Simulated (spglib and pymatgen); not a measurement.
Space group R-3c, hexagonal axes (No. 167); a = b = 5.601 Å, c = 13.632 Å, α = β = 90.00°, γ = 120.00°

```
atom  site  symmetry       x       y       z
----  ----  --------  ------  ------  ------
La      6a        32  0.0000  0.0000  0.2500
Re      6b       -3.  0.0000  0.0000  0.0000
N      18e        .2  0.4615  0.4615  0.2500
```

Problem. Generate every atomic position in the conventional cell.

Solution. 30 atoms, in fractional coordinates:

```
atom       x       y       z
----  ------  ------  ------
La    0.0000  0.0000  0.2500
La    0.0000  0.0000  0.7500
La    0.3333  0.6667  0.4167
La    0.3333  0.6667  0.9167
La    0.6667  0.3333  0.0833
La    0.6667  0.3333  0.5833
Re    0.0000  0.0000  0.0000
Re    0.0000  0.0000  0.5000
Re    0.3333  0.6667  0.1667
Re    0.3333  0.6667  0.6667
Re    0.6667  0.3333  0.3333
Re    0.6667  0.3333  0.8333
N     0.0000  0.4615  0.7500
N     0.0000  0.5385  0.2500
N     0.1282  0.3333  0.0833
N     0.1282  0.7948  0.5833
N     0.2052  0.3333  0.5833
N     0.2052  0.8718  0.0833
N     0.3333  0.1282  0.4167
N     0.3333  0.2052  0.9167
N     0.4615  0.0000  0.7500
N     0.4615  0.4615  0.2500
N     0.5385  0.0000  0.2500
N     0.5385  0.5385  0.7500
N     0.6667  0.7948  0.0833
N     0.6667  0.8718  0.5833
N     0.7948  0.1282  0.9167
N     0.7948  0.6667  0.4167
N     0.8718  0.2052  0.4167
N     0.8718  0.6667  0.9167
```

Coordinates from mp-989581 of the Materials Project (computed, not measured). (spglib and pymatgen; tolerance 0.01 Å.)
